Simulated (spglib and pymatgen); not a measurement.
**Ta3Be2 in P4/mbm**

Space group P4/mbm (No. 127); a = 6.511 Å, b = 6.511 Å, c = 3.329 Å, α = 90.00°, β = 90.00°, γ = 90.00°

```json
[
 {"atom": "Ta", "site": "2a", "symmetry": "4/m..", "x": "0.0000", "y": "0.0000", "z": "0.0000"},
 {"atom": "Ta", "site": "4h", "symmetry": "m.2m", "x": "0.3211", "y": "0.1789", "z": "0.5000"},
 {"atom": "Be", "site": "4g", "symmetry": "m.2m", "x": "0.1134", "y": "0.3866", "z": "0.0000"}
]
```

Q: Decompose the zone-centre vibrations into irreducible representations and say which are IR or Raman active.

A: Point group 4/mmm, 10 atoms in the primitive cell, 30 modes. Γ = 2A1g + 2A2g + 2B1g + 2B2g + 2Eg + A1u + 3A2u + 2B1u + 6Eu. Acoustic: A2u + Eu. IR active: 2A2u + 5Eu. Raman active: 2A1g + 2B1g + 2B2g + 2Eg. Silent: 2A2g + A1u + 2B1u. (Labels as in phonopy's character tables, standard setting.)

Structure: Materials Project mp-1078957, relaxed with DFT. (spglib and pymatgen; tolerance 0.01 Å.)
